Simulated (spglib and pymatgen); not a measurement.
# HoTe2: a form to analyse

Space group P4/nmm, origin choice 1 (No. 129); a = b = 4.429 Å, c = 8.835 Å, α = β = γ = 90.00°

```
atom  site  symmetry       x       y       z
----  ----  --------  ------  ------  ------
Ho      2c       4mm  0.5000  0.0000  0.2709
Te      2c       4mm  0.0000  0.5000  0.3722
Te      2a      -4m2  0.0000  0.0000  0.0000
```

### Question
Compute the powder pattern for neutron radiation (λ = 1.5401 Å).

### Answer
Simulated powder pattern, neutron, λ = 1.5401 Å (kinematic, ideal powder, no thermal factors, coherent scattering alone; the 30 strongest lines at most, above 1 %, up to 2θ = 90°):

```csv
2θ (°),d (Å),I/Imax (%),hkl
22.43,3.959,18,(101)
28.47,3.132,25,(110)
28.51,3.128,11,(102)
30.24,2.952,83,(111)
30.32,2.945,30,(003)
35.08,2.555,100,(112)
36.60,2.452,62,(103)
40.70,2.215,78,(200)
46.96,1.933,8.9,(211)
50.43,1.807,7.7,(212)
51.58,1.770,47,(203)
55.88,1.644,60,(213)
55.96,1.641,28,(105)
58.91,1.566,42,(220)
59.00,1.564,10,(204)
60.05,1.539,10,(115)
66.71,1.401,12,(310)
66.89,1.397,24,(106)
67.65,1.383,42,(311)
67.69,1.383,31,(223)
70.45,1.335,64,(312)
70.60,1.333,20,(116)
71.39,1.320,21,(303)
71.46,1.319,39,(215)
81.33,1.182,37,(216)
85.56,1.134,34,(323)
85.64,1.133,16,(305)
88.12,1.107,25,(400)
88.42,1.104,7.9,(008)
89.11,1.098,13,(315)
```

Structure: Materials Project mp-1018732, relaxed with DFT. Analysis: spglib and pymatgen, 0.01 Å.
